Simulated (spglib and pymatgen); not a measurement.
**RbCaBr3: a form to analyse**

Space group Pnma (No. 62); a = 9.693 Å, b = 4.378 Å, c = 16.095 Å, α = β = γ = 90.00°

| atom | site | symmetry | x | y | z |
|---|---|---|---|---|---|
| Rb | 4c | .m. | 0.0705 | 0.2500 | 0.1782 |
| Ca | 4c | .m. | 0.1696 | 0.7500 | 0.4445 |
| Br | 4c | .m. | 0.1652 | 0.7500 | 0.0096 |
| Br | 4c | .m. | 0.4806 | 0.2500 | 0.1030 |
| Br | 4c | .m. | 0.2075 | 0.2500 | 0.7864 |

### Question
Which lines does a powder of this crystal give with Co Kα radiation (λ = 1.79026 Å)?

### Answer
Simulated powder pattern, Co Kα, λ = 1.79026 Å (kinematic, ideal powder, no thermal factors, no anomalous dispersion; the 30 strongest lines at most, above 1 %, up to 2θ = 90°):

```csv
2θ (°),d (Å),I/Imax (%),hkl
30.60,3.392,9.2,(013)
32.47,3.202,65,(113)
32.65,3.184,100,(211)
32.83,3.168,18,(301)
33.61,3.096,41,(204)
34.08,3.055,60,(105)
34.57,3.012,93,(212)
34.74,2.998,20,(302)
36.84,2.833,19,(114)
40.38,2.593,24,(015)
41.63,2.519,9.8,(304)
43.87,2.396,8.0,(401)
47.82,2.208,13,(403)
48.28,2.189,38,(020)
48.40,2.184,18,(314)
51.05,2.077,8.7,(207)
51.78,2.050,8.6,(412)
53.40,1.992,24,(117)
54.00,1.972,12,(413)
57.31,1.867,8.1,(316)
60.11,1.787,15,(224)
60.41,1.779,23,(125)
60.84,1.768,7.9,(322)
62.28,1.731,8.6,(512)
65.12,1.663,12,(416)
69.79,1.565,12,(309)+(127)
70.31,1.555,8.3,(423)
80.03,1.392,7.8,(231)
81.11,1.377,8.1,(232)
89.37,1.273,12,(329)
```

Structure: Materials Project mp-998536, relaxed with DFT. (spglib and pymatgen; tolerance 0.01 Å.)
